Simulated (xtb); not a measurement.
FH4InN2, SMILES [NH2][In]([F])[NH2]. All values are semi-empirical tight-binding results from xtb (GFN2-xTB unless named), good for trends rather than for accurate numbers. Coordinates come from a GFN2-xTB optimisation. One conformer was computed; it need not be the lowest.

Optimised geometry:

```xyz
8

In     0.0223    -0.0651     0.0000
F     -0.0031     1.9073     0.0000
N     -0.1575    -0.7837     1.9190
H      0.0348    -0.0023     2.5416
H      0.5343    -1.5006     2.1178
N     -0.1575    -0.7837    -1.9190
H      0.5343    -1.5006    -2.1178
H      0.0348    -0.0023    -2.5416
```
Charge 0, spin multiplicity 1.

For metal compounds this method's bond lengths and energies can be far off.

```
Item                                          Result
-------------------------------------  -------------
point group as xtb finds it                       Cs
orbital gap                                  2.76 eV
zero-point energy                      29.7 kcal/mol
G − E(el) at 298.15 K (modified RRHO)   9.0 kcal/mol
```

Q: Give the atomic charges and the Wiberg bond orders between heavy atoms. (The exact figures need the calculation; the answer reports its results.)

A: charges (e) In1 0.31, F2 -0.35, N3 -0.36, H4 0.20, H5 0.18, N6 -0.36, H7 0.18, H8 0.20. Bond orders In1–F2 0.91, In1–N3 0.97, In1–N6 0.97.
